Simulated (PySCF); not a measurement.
Gas-phase reaction: 2 SiO(OH)2 + 2 Si2H6 → 4 H3SiOH + Si2O2

Method: PySCF energies plus ideal-gas RRHO corrections (1 bar). † marks an energy on the PBE0/def2-TZVP geometry and frequencies. CCSD(T) freezes the core. All species are closed-shell singlets. SiO(OH)2, H3SiOH, Si2O2: computed as isolated molecules; such fragments, hydroxides, amides, oligomers or adducts are transient or little studied in the gas. CCSD(T) isn't extrapolated to the basis-set limit; its ΔH°(298 K) is -91.2 kJ in def2-SVP and -85.5 kJ in def2-TZVPP. The harmonic model lacks anharmonicity and excited electronic states, which grow with temperature; levels with a mode under 35 cm⁻¹ are left out. Internal rotation in SiO(OH)2, Si2H6, H3SiOH is treated as a harmonic vibration of one conformer, which makes the entropy rough.

ΔH° and ΔS° at 298 K: BLYP/def2-TZVP† -73 kJ, 170 J/K; CCSD(T)/def2-SVP† -91 kJ, 170 J/K; CCSD(T)/def2-TZVPP† -86 kJ, 170 J/K; PBE0/def2-SVP† -48 kJ, 170 J/K; ωB97X-V/def2-TZVP† -71 kJ, 170 J/K.

### Question
With the heat capacities included, give log10 K (1 bar) at 1200, 1600, 1800, 2000, 2500 K from BLYP/def2-TZVP†, CCSD(T)/def2-SVP†, CCSD(T)/def2-TZVPP†, PBE0/def2-SVP†, ωB97X-V/def2-TZVP†.

### Answer
```json
[
 {"T (K)": "1200", "BLYP/def2-TZVP†": "11.4", "CCSD(T)/def2-SVP†": "12.2", "CCSD(T)/def2-TZVPP†": "11.9", "PBE0/def2-SVP†": "10.3", "ωB97X-V/def2-TZVP†": "11.3"},
 {"T (K)": "1600", "BLYP/def2-TZVP†": "10.4", "CCSD(T)/def2-SVP†": "11.0", "CCSD(T)/def2-TZVPP†": "10.8", "PBE0/def2-SVP†": "9.6", "ωB97X-V/def2-TZVP†": "10.3"},
 {"T (K)": "1800", "BLYP/def2-TZVP†": "10.0", "CCSD(T)/def2-SVP†": "10.6", "CCSD(T)/def2-TZVPP†": "10.4", "PBE0/def2-SVP†": "9.3", "ωB97X-V/def2-TZVP†": "10.0"},
 {"T (K)": "2000", "BLYP/def2-TZVP†": "9.7", "CCSD(T)/def2-SVP†": "10.2", "CCSD(T)/def2-TZVPP†": "10.1", "PBE0/def2-SVP†": "9.1", "ωB97X-V/def2-TZVP†": "9.7"},
 {"T (K)": "2500", "BLYP/def2-TZVP†": "9.2", "CCSD(T)/def2-SVP†": "9.5", "CCSD(T)/def2-TZVPP†": "9.4", "PBE0/def2-SVP†": "8.6", "ωB97X-V/def2-TZVP†": "9.1"}
]
```
